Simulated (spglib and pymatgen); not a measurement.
# Pt4SeS3 structure problem

Space group P-4m2 (No. 115); a = 3.581 Å, b = 3.581 Å, c = 12.406 Å, α = 90.00°, β = 90.00°, γ = 90.00°

```csv
atom,site,symmetry,x,y,z
Pt,2g,2mm.,0.0000,0.5000,0.1334
Pt,2g,2mm.,0.5000,0.0000,0.3779
Se,1a,-4m2,0.0000,0.0000,0.0000
S,1d,-4m2,0.0000,0.0000,0.5000
S,2e,2mm.,0.0000,0.0000,0.2559
```

Question: List the spots of the zero-order Laue zone for the beam along [110].

Answer: one of each Friedel pair, out to 0.79 1/Å (kinematic intensities, thin crystal, no double diffraction; above 0.5 % of the strongest):

| hkl | g (1/Å) | d (Å) | I (%) |
|---|---|---|---|
| 004 | 0.322 | 3.101 | 22 |
| 1 -1 0 | 0.395 | 2.532 | 20 |
| 005 | 0.403 | 2.481 | 1.4 |
| 1 -1 3 | 0.463 | 2.159 | 1.1 |
| 1 -1 -3 | 0.463 | 2.159 | 1.1 |
| 006 | 0.484 | 2.068 | 1.2 |
| 1 -1 4 | 0.510 | 1.961 | 100 |
| 1 -1 -4 | 0.510 | 1.961 | 100 |
| 007 | 0.564 | 1.772 | 2.6 |
| 1 -1 5 | 0.564 | 1.772 | 0.6 |
| 1 -1 -5 | 0.564 | 1.772 | 0.6 |
| 008 | 0.645 | 1.551 | 60 |
| 009 | 0.725 | 1.378 | 1.7 |
| 1 -1 8 | 0.756 | 1.322 | 8.4 |
| 1 -1 -8 | 0.756 | 1.322 | 8.4 |
| 2 -2 0 | 0.790 | 1.266 | 42 |

Structure: Materials Project mp-1219732, relaxed with DFT. Analysis: spglib and pymatgen, 0.01 Å.
